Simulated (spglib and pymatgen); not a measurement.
**NdB₂Rh₂C in I4/mmm**

Space group I4/mmm (No. 139); a = 3.849 Å, b = 3.849 Å, c = 10.267 Å, α = 90.00°, β = 90.00°, γ = 90.00°

```tsv
atom	site	symmetry	x	y	z
Nd	2a	4/mmm	0.0000	0.0000	0.0000
B	4e	4mm	0.0000	0.0000	0.3538
Rh	4d	-4m2	0.0000	0.5000	0.2500
C	2b	4/mmm	0.0000	0.0000	0.5000
```

How many optical modes are there at Γ, of which symmetry, and which show in IR and Raman spectra?

Point group 4/mmm, 6 atoms in the primitive cell, 18 modes. Γ = A1g + B1g + 2Eg + 4A2u + 4Eu. Acoustic: A2u + Eu. IR active: 3A2u + 3Eu. Raman active: A1g + B1g + 2Eg. Silent: none. (Labels as in phonopy's character tables, standard setting.)

Structure: Materials Project mp-569294, relaxed with DFT. By spglib and pymatgen, symprec 0.01 Å.
